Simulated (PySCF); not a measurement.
Gas-phase reaction: 3 TiCl₄.H₂O + TiO₂ ⇌ 4 TiCl₃OH + OH + H

Method: PySCF energies (xtb for GFN2) plus ideal-gas RRHO corrections (1 bar). † marks an energy on the PBE0/def2-TZVP geometry and frequencies; other levels use their own. MP2 and CCSD(T) freeze the core. 6-31G* has spherical d functions here. Open shells (unrestricted): OH (multiplicity 2), H (multiplicity 2); the rest are closed-shell singlets. GFN2 has no spin-polarisation term. Spin-orbit splitting is ignored; it lowers the true energy and changes the entropy of OH. B3LYP is the form with VWN-RPA correlation. Adducts (TiCl₄.H₂O) have no counterpoise correction, and HF, PBE, BLYP, B3LYP and PBE0 lack dispersion. TiCl₄.H₂O, TiCl₃OH: computed as isolated molecules; such fragments, hydroxides, amides, oligomers or adducts are transient or little studied in the gas. MP2 isn't extrapolated to the basis-set limit. CCSD(T) isn't extrapolated to the basis-set limit. Warning, large T1 diagnostic: TiCl₃OH, TiCl₄.H₂O, TiO₂ (CCSD(T)/def2-SVP†). Warning, point group unlike the PBE0 one: TiCl₃OH (GFN2-xTB).

| level | ΔH°(298 K), kJ |
|---|---|
| B3LYP/6-31G* | ? |
| B3LYP/def2-TZVP† | ? |
| BLYP/def2-TZVP† | ? |
| CCSD(T)/def2-SVP† | 49 |
| GFN2-xTB | 85 |
| M06-2X/def2-TZVP† | -3 |
| MP2/def2-SVP† | ? |
| MP2/def2-TZVPP† | 147 |
| PBE0/def2-QZVP† | -3 |
| PBE0/def2-SVP† | 24 |
| ωB97X-V/def2-TZVP† | 1 |

Q: What belongs in the gaps?

A: 
- B3LYP/6-31G*, ΔH°(298 K), kJ: 2
- B3LYP/def2-TZVP†, ΔH°(298 K), kJ: -22
- BLYP/def2-TZVP†, ΔH°(298 K), kJ: 3
- MP2/def2-SVP†, ΔH°(298 K), kJ: 135
